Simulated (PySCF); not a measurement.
Gas-phase reaction: Na2 + NO ⇌ Na2O + N

Method: PySCF energies plus ideal-gas RRHO corrections (1 bar). Table values come from the NASA 1993 polynomials. After a fit of one offset per element over all species, the range-separated, M06-2X, PBE0/def2-QZVP and CCSD(T)/def2-TZVPP enthalpies, where run, lie to one side of the table for Na2 (-22 kJ/mol), Na2O (+27 kJ/mol): a fault of the table's entry, another state or a shared error of the levels is possible; this was not checked at source. S°(298 K) at PBE0/def2-TZVP differs from the NASA 1993 table for Na2O (+14 J/mol/K); whether the harmonic model or the table's entry is off was not settled. † marks an energy on the PBE0/def2-TZVP geometry and frequencies. MP2 freezes the core. Open shells (unrestricted): NO (multiplicity 2, electronic degeneracy 4), N (multiplicity 4); the rest are closed-shell singlets. Spin-orbit splitting is ignored; it lowers the true energy and changes the entropy of NO. For Na the outer core is correlated in a valence basis, which is rough. MP2 isn't extrapolated to the basis-set limit; its ΔH°(298 K) is 183.0 kJ in def2-SVP and 186.9 kJ in def2-TZVPP. The harmonic model lacks anharmonicity and excited electronic states, which grow with temperature; levels with a mode under 35 cm⁻¹ are left out. Soft modes under 120 cm⁻¹ make the harmonic entropy rough for Na2O. The table's entry may be an old estimate for Na2, Na2O (not checked at source).

log10 K (1 bar standard state):

```csv
T (K),table,HF/def2-TZVP†,M06-2X/def2-TZVP†,MP2/def2-TZVPP†,PBE/def2-TZVP†
1200,-9.6,-6.3,-11.0,-8.4,-12.7
1400,-8.4,-5.4,-9.4,-7.1,-10.9
1800,-6.6,-4.1,-7.2,-5.5,-8.4
2000,-6.0,-3.6,-6.5,-4.9,-7.5
2500,-4.8,-2.8,-5.1,-3.8,-5.9
```
Ten kJ in ΔG° is worth 0.44 decades in K at 1200 K and 0.21 at 2500 K.
